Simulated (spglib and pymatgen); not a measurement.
```
Sc4BCl6
1.0
   11.85957     0.00000     0.00000
    0.00000    12.27959     0.00000
    0.00000     0.00000     3.60292
Sc B Cl
8 2 12
Direct
  0.60530   0.08371   0.00000
  0.39470   0.91629   0.00000
  0.10530   0.41629   0.00000
  0.89470   0.58371   0.00000
  0.62493   0.85316   0.50000
  0.37507   0.14684   0.50000
  0.12493   0.64684   0.50000
  0.87507   0.35316   0.50000
  0.50000   0.00000   0.50000
  0.00000   0.50000   0.50000
  0.76812   0.68239   0.50000
  0.23188   0.31761   0.50000
  0.26812   0.81761   0.50000
  0.73188   0.18239   0.50000
  0.75759   0.93080   0.00000
  0.24241   0.06920   0.00000
  0.25759   0.56920   0.00000
  0.74241   0.43080   0.00000
  0.97964   0.24239   0.00000
  0.02036   0.75761   0.00000
  0.47964   0.25761   0.00000
  0.52036   0.74239   0.00000
```

**Question.** Give the reciprocal lattice vectors (with 2π) and the volume of the Brillouin zone.

**Answer.** rows in 1/Å:
```
0.5298  0.0000  0.0000
0.0000  0.5117  0.0000
0.0000  0.0000  1.7439
```

Zone volume 0.4728 Å⁻³.

**Question.** Reduce the Γ-centred 4×4×12 Monkhorst–Pack mesh by symmetry and time reversal: how many points are left?

**Answer.** 63 of 192.

Coordinates from mp-29452 of the Materials Project (computed, not measured). Worked out with spglib and pymatgen to 0.01 Å.
